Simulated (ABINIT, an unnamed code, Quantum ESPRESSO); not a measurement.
# Code comparison for RbMgF3 (Pm-3m, 5 atoms in the cell)

Self-consistent single point.

```xyz
5
Lattice="4.1214 0.0000 0.0000 0.0000 4.1214 0.0000 0.0000 0.0000 4.1214" Properties=species:S:1:pos:R:3 pbc="T T T"
Rb     0.0000     0.0000     0.0000
Mg     2.0607     2.0607     2.0607
F      0.0000     2.0607     2.0607
F      2.0607     0.0000     2.0607
F      2.0607     2.0607     0.0000
```

All programs got the same cell, k-point mesh and kind of occupations (some realise fixed ones as a very narrow smearing) (in the unnamed code's words: kpoints.mp_grid.grid = 8 8 8; scf.occupations.method = fixed); potentials, basis and cutoffs are each program's usual ones.

| code | model | pressure (GPa) | gap on the mesh (eV) | cutoff |
|---|---|---|---|---|
| ABINIT | PBEsol, norm-conserving pseudopotentials (PseudoDojo nc-sr-04 PBEsol standard) | -2.95 | 6.807 | 42 Ha |
| Quantum ESPRESSO | PBEsol, GBRV 1.5 ultrasoft (PBESOL) pseudopotentials | -3.17 | 6.783 | 40 Ry |
| unnamed code | PBEsol, PAW files made with PBE | -3.12 | 6.796 | 30.9 Ry |

Gaps are read on the mesh.

The spread over the programs that give each value: pressure within 0.22 GPa; gap on the mesh within 0.024 eV.

The starting cell comes from a database of computed structures (which also holds hypothetical and non-ambient phases and stackings), without a prior relaxation at this level. Its lattice was rescaled by a random factor within 2.5 % of one.

Q: Why do the programs differ, and what cannot be compared?

A: Differences of this kind can come from the potentials, where these differ, and from what each basis and cutoff leave unconverged. The zero of total energies and Fermi levels follows the potentials and each program's conventions, so they are not compared here. The unnamed code's pressure is given at a fixed set of plane waves, as the other plane-wave codes print theirs; with its correction for the finite basis it is -2.81 GPa (the shift of 0.30 GPa shows how far the cutoff is from converged).

The unnamed code is an electronic-structure program.

Keys are those of the unnamed code.
